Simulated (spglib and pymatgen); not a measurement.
# TmMg: a form to analyse

Space group Pm-3m (No. 221); a = 3.7470 Å, b = 3.7470 Å, c = 3.7470 Å, α = 90.00°, β = 90.00°, γ = 90.00°

```csv
atom,site,symmetry,x,y,z
Tm,1b,m-3m,0.5000,0.5000,0.5000
Mg,1a,m-3m,0.0000,0.0000,0.0000
```

Task: List the spots of the zero-order Laue zone for the beam along [111].

Result: one of each Friedel pair, out to 1.00 1/Å (kinematic intensities, thin crystal, no double diffraction; above 0.5 % of the strongest):

| hkl | g (1/Å) | d (Å) | I (%) |
|---|---|---|---|
| 1 0 -1 | 0.377 | 2.650 | 100 |
| 1 -1 0 | 0.377 | 2.650 | 100 |
| 0 1 -1 | 0.377 | 2.650 | 100 |
| 2 -1 -1 | 0.654 | 1.530 | 39 |
| 1 1 -2 | 0.654 | 1.530 | 39 |
| 1 -2 1 | 0.654 | 1.530 | 39 |
| 2 0 -2 | 0.755 | 1.325 | 29 |
| 2 -2 0 | 0.755 | 1.325 | 29 |
| 0 2 -2 | 0.755 | 1.325 | 29 |
| 3 -1 -2 | 0.999 | 1.001 | 16 |
| 3 -2 -1 | 0.999 | 1.001 | 16 |
| 2 1 -3 | 0.999 | 1.001 | 16 |
| 2 -3 1 | 0.999 | 1.001 | 16 |
| 1 2 -3 | 0.999 | 1.001 | 16 |
| 1 -3 2 | 0.999 | 1.001 | 16 |

Structure: Materials Project mp-1505, relaxed with DFT. Analysis: spglib and pymatgen, 0.01 Å.
